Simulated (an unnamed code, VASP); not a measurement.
# Bi2S2O: VASP beside the unnamed code, part 3 of 3

One calculation is typed for both programs; each brings its own data sets and cutoff. How far apart do they land? The cell is taken from a series of VASP runs on this material, whose earlier steps may have relaxed, scaled or displaced it; both programs get it as it stands.

VASP 6.6.1 and the unnamed code.

So far. Step 2 (VASP: band structure, PBE): The run ends at a pressure of 2.73 GPa, with forces up to 0.44 eV/Å. Step 5 (VASP: band structure, r2SCAN): The run ends at a pressure of 0.93 GPa, with forces up to 0.19 eV/Å.

### 10. VASP: band structure, r2SCAN, spin-orbit coupling

Level of this step: r2SCAN, spin-orbit coupling; plane waves and PAW (Bi_d, S, O) (VASP).

The same cell, functional, mesh and smearing now go to VASP, with its own data sets and cutoff.

INCAR reads:

```
SYSTEM = Bi2S2O
PREC = Accurate
ENCUT = 460
EDIFF = 1E-06
NELM = 100
ISMEAR = 0
SIGMA = 0.03
LREAL = .FALSE.
ALGO = Normal
METAGGA = R2SCAN
LASPH = .TRUE.
LNONCOLLINEAR = .TRUE.
MAGMOM = 0 0 0 0 0 0 0 0 0 0 0 0 0 0 0 0 0 0 0 0 0 0 0 0 0 0 0 0 0 0
NBANDS = 118
GGA_COMPAT = .FALSE.
LSORBIT = .TRUE.
LORBIT = 11
LWAVE = .FALSE.
LCHARG = .FALSE.
KPAR = 8
NCORE = 2
```

POSCAR reads:

```
Bi2S2O
1.0
    3.9609000000      0.0000000000      0.0000000000
    0.0000000000      3.9609000000      0.0000000000
    0.0000000000      0.0000000000     13.8024000000
Bi S O
4 4 2
Direct
    0.0000000000      0.5000000000      0.4101039799
    0.5000000000      0.0000000000      0.5898960201
    0.5000000000      0.0000000000      0.1322011462
    0.0000000000      0.5000000000      0.8677988538
    0.5000000000      0.0000000000      0.3141311140
    0.0000000000      0.5000000000      0.6858688860
    0.0000000000      0.5000000000      0.1058288057
    0.5000000000      0.0000000000      0.8941711943
    0.5000000000      0.5000000000      0.5000000000
    0.0000000000      0.0000000000      0.5000000000
```

KPOINTS reads:

```
Automatic mesh
0
Gamma
6 6 2
0 0 0
```

KPOINTS_OPT reads:

```
Line mode
8
Line-mode
Reciprocal
  0.00000000   0.00000000   0.00000000 GAMMA
  0.00000000   0.50000000   0.00000000 X

  0.00000000   0.50000000   0.00000000 X
  0.50000000   0.50000000   0.00000000 M

  0.50000000   0.50000000   0.00000000 M
  0.00000000   0.00000000   0.00000000 GAMMA

  0.00000000   0.00000000   0.00000000 GAMMA
  0.00000000   0.00000000   0.50000000 Z

  0.00000000   0.00000000   0.50000000 Z
  0.00000000   0.50000000   0.50000000 R

  0.00000000   0.50000000   0.50000000 R
  0.50000000   0.50000000   0.50000000 A

  0.50000000   0.50000000   0.50000000 A
  0.00000000   0.00000000   0.50000000 Z

  0.00000000   0.50000000   0.00000000 X
  0.00000000   0.50000000   0.50000000 R

  0.50000000   0.50000000   0.00000000 M
  0.50000000   0.50000000   0.50000000 A
```

The projector-augmented-wave data sets are Bi_d, S and O (PBE family, release 64).

Launch:

```sh
$ mpirun -np 16 vasp_ncl
```

Numbers of over 12 decimals in the logs are rounded to 6 here.

Log:

```text
[banner, memory and clock lines left out]
running   16 mpi-ranks, on    1 nodes
[...]
[... a notice as in an earlier step ...]

 LDA part: xc-table for (None), standard interpolation
 POSCAR, INCAR and KPOINTS ok, starting setup
[...]
entering main loop
       N       E                     dE             d eps       ncg     rms          rms(c)
DAV:   1     0.969329435350E+03    0.96933E+03   -0.42572E+04  4816   0.173E+03
DAV:   2    -0.853528673912E+02   -0.10547E+04   -0.10185E+04  4888   0.496E+02
DAV:   3    -0.295640699019E+03   -0.21029E+03   -0.19822E+03  5462   0.233E+02
DAV:   4    -0.315125352166E+03   -0.19485E+02   -0.18885E+02  5728   0.667E+01
[...]
DAV:  14    -0.287484707072E+03   -0.17027E-04   -0.12500E-04  6232   0.506E-02    0.245E-02
DAV:  15    -0.287484713231E+03   -0.61587E-05   -0.17057E-05  6120   0.335E-02    0.931E-03
DAV:  16    -0.287484713433E+03   -0.20220E-06   -0.29320E-06  5320   0.126E-02
   1 F= -.28748471E+03 E0= -.28748471E+03  d E =-.128839E-11  mag=     0.0000     0.0000    -0.0000
 Start KPOINTS_OPT (optional k-point list driver)
k-point batch [1-20\72]
       N       E                     dE             ncg
DAV:   1     0.111592250047E+05   -0.29091E+05     4808
DAV:   2    -0.101872931639E+05   -0.21347E+05     4832
DAV:   3    -0.143636520203E+05   -0.41764E+04     5490
DAV:   4    -0.147356691241E+05   -0.37202E+03     5664
[...]
DAV:   8    -0.147557601797E+05   -0.60043E-03     6968
DAV:   9    -0.147557602049E+05   -0.25201E-04     6120
DAV:  10    -0.147557602058E+05   -0.93510E-06     3696
[...]
k-point batch [61-72\72]
       N       E                     dE             ncg
DAV:   1     0.177442040641E+05   -0.27670E+05     2920
DAV:   2     0.482273771499E+04   -0.12921E+05     2968
DAV:   3     0.239416893767E+04   -0.24286E+04     3290
DAV:   4     0.218832715554E+04   -0.20584E+03     3296
[...]
DAV:   8     0.217661056596E+04   -0.30510E-03     4208
DAV:   9     0.217661055253E+04   -0.13424E-04     3720
DAV:  10     0.217661055202E+04   -0.51554E-06     2192
```

Parts of OUTCAR (step 10):

```text
  Total        1.2758810      1.2758810      2.3116721      0.0000000      0.0000000      0.0000000
  in kB        9.4401393      9.4401393     17.1038722      0.0000000      0.0000000      0.0000000
  external PRESSURE =      11.9947169 kB  Pullay stress =       0.0000000 kB

 POSITION                                       TOTAL-FORCE (eV/Angst)
 -----------------------------------------------------------------------------------
      0.00000      1.98045      5.66042         0.000000     -0.000000     -0.213208
      1.98045      0.00000      8.14198        -0.000000     -0.000000      0.213208
      1.98045      0.00000      1.82469        -0.000000     -0.000000      0.063752
      0.00000      1.98045     11.97771        -0.000000      0.000000     -0.063752
      1.98045      0.00000      4.33576        -0.000000     -0.000000     -0.127283
      0.00000      1.98045      9.46664        -0.000000     -0.000000      0.127283
      0.00000      1.98045      1.46069         0.000000     -0.000000      0.092023
      1.98045      0.00000     12.34171        -0.000000     -0.000000     -0.092023
      1.98045      1.98045      6.90120        -0.000000      0.000000      0.000000
      0.00000      0.00000      6.90120        -0.000000     -0.000000      0.000000
 -----------------------------------------------------------------------------------
    total drift:                                0.000000      0.000000      0.000000

  FREE ENERGIE OF THE ION-ELECTRON SYSTEM (eV)
  ---------------------------------------------------
  free  energy   TOTEN  =      -287.4847134331 eV

  energy  without entropy=     -287.4847134331  energy(sigma->0) =     -287.48471343

 magnetization (x)
# of ion       s       p       d       tot
------------------------------------------
    1        0.000  -0.000   0.000   0.000
    2        0.000  -0.000   0.000   0.000
    3       -0.000   0.000  -0.000  -0.000
    4        0.000  -0.000   0.000   0.000
    5        0.000   0.000   0.000   0.000
    6        0.000   0.000   0.000   0.000
    7        0.000   0.000   0.000   0.000
    8        0.000   0.000   0.000   0.000
    9        0.000   0.000   0.000   0.000
   10        0.000   0.000   0.000   0.000
--------------------------------------------------
tot          0.000   0.000  -0.000   0.000

 magnetization (y)
# of ion       s       p       d       tot
------------------------------------------
    1        0.000   0.000   0.000   0.000
    2        0.000   0.000   0.000   0.000
    3        0.000   0.000   0.000   0.000
    4        0.000   0.000   0.000   0.000
    5        0.000   0.000   0.000   0.000
    6        0.000   0.000   0.000   0.000
    7        0.000   0.000   0.000   0.000
    8        0.000   0.000   0.000   0.000
    9        0.000   0.000   0.000   0.000
   10        0.000   0.000   0.000   0.000
--------------------------------------------------
tot          0.000   0.000   0.000   0.000

 magnetization (z)
# of ion       s       p       d       tot
------------------------------------------
    1        0.000   0.000   0.000   0.000
    2        0.000   0.000  -0.000   0.000
    3       -0.000   0.000   0.000  -0.000
    4        0.000   0.000   0.000   0.000
    5        0.000  -0.000   0.000  -0.000
    6        0.000  -0.000   0.000  -0.000
    7        0.000  -0.000   0.000  -0.000
    8        0.000   0.000   0.000   0.000
    9        0.000   0.000   0.000   0.000
   10        0.000  -0.000   0.000   0.000
--------------------------------------------------
tot         -0.000  -0.000   0.000  -0.000

[... 1 part as in an earlier step ...]

[... 2 further parts left out ...]
[key lines of the parts left out:]
E-fermi :   5.8294
```

VASP adds spin-orbit coupling inside the spheres on scalar-relativistic partial waves, which describe the 6p1/2 states imperfectly, so such gaps can be off by a tenth of an eV or more.

### 11. Comparison

What differs besides the data sets and the points named for the pairs above, as far as they apply: spin-orbit coupling enters by fully relativistic files in the unnamed code and inside the spheres in VASP. Total energies have different zeros and are not compared.

Compared:

```
                     quantity  unnamed  VASP  difference
               pressure (GPa)    1.21   1.20       +0.02
gap over the path points (eV)   0.663  0.752      -0.089
```

Forces (eV/Å; atoms numbered as in POSCAR):

| atom | unnamed code x, y, z | VASP x, y, z |
| --- | --- | --- |
| Bi1 | 0.000, 0.000, -0.162 | 0.000, 0.000, -0.213 |
| Bi2 | 0.000, 0.000, 0.162 | 0.000, 0.000, 0.213 |
| Bi3 | 0.000, 0.000, 0.064 | 0.000, 0.000, 0.064 |
| Bi4 | 0.000, 0.000, -0.064 | 0.000, 0.000, -0.064 |
| S5 | 0.000, 0.000, -0.118 | 0.000, 0.000, -0.127 |
| S6 | 0.000, 0.000, 0.118 | 0.000, 0.000, 0.127 |
| S7 | 0.000, 0.000, 0.107 | 0.000, 0.000, 0.092 |
| S8 | 0.000, 0.000, -0.107 | 0.000, 0.000, -0.092 |
| O9 | 0.000, 0.000, 0.000 | 0.000, 0.000, 0.000 |
| O10 | 0.000, 0.000, 0.000 | 0.000, 0.000, 0.000 |

Levels at points of the path, from each program's valence-band top (eV; 8 filled, then empty):

| k (reciprocal lattice) | unnamed code | VASP |
| --- | --- | --- |
| 0.000 0.000 0.000 | -1.13 -1.13 -1.04 -1.04 -0.99 -0.99 -0.94 -0.94 1.39 1.39 2.04 2.04 3.13 3.13 | -1.13 -1.13 -1.00 -1.00 -0.97 -0.97 -0.91 -0.91 1.49 1.49 2.17 2.17 3.29 3.29 |
| 0.000 0.143 0.000 | -1.16 -1.16 -1.00 -1.00 -0.96 -0.96 -0.88 -0.88 1.99 1.99 2.34 2.34 2.75 2.75 | -1.15 -1.15 -0.98 -0.98 -0.93 -0.93 -0.85 -0.85 2.10 2.10 2.49 2.49 2.89 2.89 |
| 0.000 0.286 0.000 | -0.95 -0.95 -0.87 -0.87 -0.73 -0.73 -0.68 -0.68 1.75 1.75 2.05 2.05 2.83 2.83 | -0.95 -0.95 -0.84 -0.84 -0.70 -0.70 -0.66 -0.66 1.86 1.86 2.18 2.18 2.98 2.98 |
| 0.000 0.500 0.000 | -0.55 -0.55 -0.55 -0.55 0.00 0.00 0.00 0.00 0.66 0.66 0.66 0.66 2.02 2.02 | -0.53 -0.53 -0.53 -0.53 0.00 0.00 0.00 0.00 0.75 0.75 0.75 0.75 2.00 2.00 |
| 0.071 0.500 0.000 | -0.57 -0.57 -0.56 -0.56 -0.39 -0.39 -0.18 -0.18 1.00 1.00 1.06 1.06 2.39 2.39 | -0.55 -0.55 -0.54 -0.54 -0.37 -0.37 -0.19 -0.19 1.09 1.09 1.14 1.14 2.40 2.40 |
| 0.286 0.500 0.000 | -1.61 -1.61 -1.58 -1.58 -1.01 -1.01 -0.95 -0.95 2.61 2.61 2.84 2.84 3.48 3.48 | -1.57 -1.57 -1.55 -1.55 -0.98 -0.98 -0.93 -0.93 2.75 2.75 2.95 2.95 3.62 3.62 |
| 0.429 0.500 0.000 | -1.67 -1.67 -1.66 -1.66 -1.25 -1.25 -1.24 -1.24 2.88 2.88 3.15 3.15 3.62 3.62 | -1.63 -1.63 -1.62 -1.62 -1.23 -1.23 -1.22 -1.22 3.01 3.01 3.25 3.25 3.75 3.75 |
| 0.429 0.429 0.000 | -1.73 -1.73 -1.60 -1.60 -1.27 -1.27 -1.15 -1.15 2.79 2.79 3.23 3.23 3.52 3.52 | -1.71 -1.71 -1.56 -1.56 -1.26 -1.26 -1.13 -1.13 2.92 2.92 3.33 3.33 3.63 3.63 |
| 0.286 0.286 0.000 | -1.44 -1.44 -1.20 -1.20 -0.67 -0.67 -0.59 -0.59 1.86 1.86 2.38 2.38 2.51 2.51 | -1.40 -1.40 -1.19 -1.19 -0.64 -0.64 -0.57 -0.57 1.98 1.98 2.46 2.46 2.62 2.62 |
| 0.071 0.071 0.000 | -1.17 -1.17 -1.08 -1.08 -0.97 -0.97 -0.84 -0.84 1.72 1.72 2.21 2.21 2.92 2.92 | -1.16 -1.16 -1.05 -1.05 -0.96 -0.96 -0.82 -0.82 1.83 1.83 2.35 2.35 3.06 3.06 |

The forces differ by 14 meV/Å r.m.s., which is 19.8 % of the r.m.s. force of 0.07 eV/Å (both taken over all components). Among the levels compared at these points, filled levels agree within 39 meV and empty ones within 158 meV. The unnamed code's pressure holds a Pulay correction of 0.04 GPa; VASP's holds none.

### 12. Other set-ups

Further runs change the set-up of one program: the unnamed code's method, potentials or start, or VASP's data sets, cutoff or form of LDA. The table gives the unnamed code less VASP for each quantity, since a change that brings one quantity closer may part another.

```csv
run,r.m.s. force difference (meV/Å),pressure (GPa),gap over the path points (eV)
as above,14,0.015,-0.089
cores kept as stored,13,0.013,-0.089
The unnamed code's larger PAW set (cutoff 900 eV),15,0.024,-0.083
norm-conserving potentials (cutoff 1250 eV),17,0.021,-0.092
```

Wall times of the further runs, in the table's order: the unnamed code 2.8 min, the unnamed code 11 min and the unnamed code 10 min, on 4 threads of Arm Neoverse V1, shared host.

### 13. Summary of results

| Item | Value |
| --- | --- |
| difference in gap over the path points (band structure, PBE) | -0.0012 eV |
| r.m.s. force difference (band structure, PBE) | 11 meV/Å |
| r.m.s. force difference (band structure, r2SCAN) | 24 meV/Å |
| r.m.s. force difference (band structure, r2SCAN, spin-orbit coupling) | 14 meV/Å |
| difference in gap over the path points (band structure, r2SCAN, spin-orbit coupling) | -0.089 eV |

In words: The r.m.s. force difference is 24 meV/Å (band structure, r2SCAN), beyond the 12 meV/Å picked in this series as the mark of a large difference. Band structure, r2SCAN, cores kept as stored: the difference in gap over the path points goes from -8.0e-4 to -0.0011 eV. Band structure, r2SCAN, the unnamed code's larger PAW set (cutoff 900 eV): the difference in pressure goes from -0.050 to -0.012 GPa; the difference in gap over the path points goes from -8.0e-4 to 0.0059 eV. Band structure, r2SCAN, norm-conserving potentials (cutoff 1290 eV): the difference in pressure goes from -0.050 to -0.078 GPa; the difference in gap over the path points goes from -8.0e-4 to 0.0065 eV. By the marks of this series, far apart in the band structure, r2SCAN, spin-orbit coupling pair: the r.m.s. force difference, 14 meV/Å and the difference in gap over the path points, -0.089 eV. Band structure, r2SCAN, spin-orbit coupling, the unnamed code's larger PAW set (cutoff 900 eV): the difference in pressure goes from 0.015 to 0.024 GPa. 2 further runs of this series are not shown here. Such differences can come from data sets, numerical settings and the points named under the comparisons, not from the functional's error against experiment.

[Lines on the potential files, build, host, timing and source positions are cut from VASP's logs without a mark.]

[Logs are printed without paths, hosts, clocks, repeated set-up lines and the standing remarks that a program may print on its own settings, such as how far it seeks lower states.]

[Hosts, paths, dates, database ids (printed as entryN), source tags and the programs' standing remarks are cut or masked in the printed files.]
